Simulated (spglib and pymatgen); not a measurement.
Data:

```yaml
crystal:
  lattice:
    - [7.47907, 0.00000, 0.00000]
    - [0.00000, 4.25175, 0.00000]
    - [0.00000, 0.00000, 8.91822]
  atoms:
    - { symbol: Ca, position: [0.04585, 0.25000, 0.31884] }
    - { symbol: Ca, position: [0.95415, 0.75000, 0.68116] }
    - { symbol: Ca, position: [0.45415, 0.75000, 0.81884] }
    - { symbol: Ca, position: [0.54585, 0.25000, 0.18116] }
    - { symbol: Cd, position: [0.86218, 0.75000, 0.06197] }
    - { symbol: Cd, position: [0.13782, 0.25000, 0.93803] }
    - { symbol: Cd, position: [0.63782, 0.25000, 0.56197] }
    - { symbol: Cd, position: [0.36218, 0.75000, 0.43803] }
    - { symbol: Au, position: [0.24767, 0.25000, 0.63045] }
    - { symbol: Au, position: [0.75233, 0.75000, 0.36955] }
    - { symbol: Au, position: [0.25233, 0.75000, 0.13045] }
    - { symbol: Au, position: [0.74767, 0.25000, 0.86955] }
```

Q: Reduce this cell to its standard setting and name the space group.

A: Orthorhombic, point group mmm, Pearson symbol oP12; the primitive cell holds 12 atoms. Sites, in one of the equivalent choices of origin:

Space group Pnma (No. 62); a = 7.4791 Å, b = 4.2518 Å, c = 8.9182 Å, α = β = γ = 90.00°

```csv
atom,site,symmetry,x,y,z
Ca,4c,.m.,0.0458,0.2500,0.3188
Cd,4c,.m.,0.1378,0.2500,0.9380
Au,4c,.m.,0.2477,0.2500,0.6304
```

The structure is the DFT-relaxed one (GGA, GGA+U or r2SCAN) of Materials Project entry mp-569628. Analysis: spglib and pymatgen, 0.01 Å.
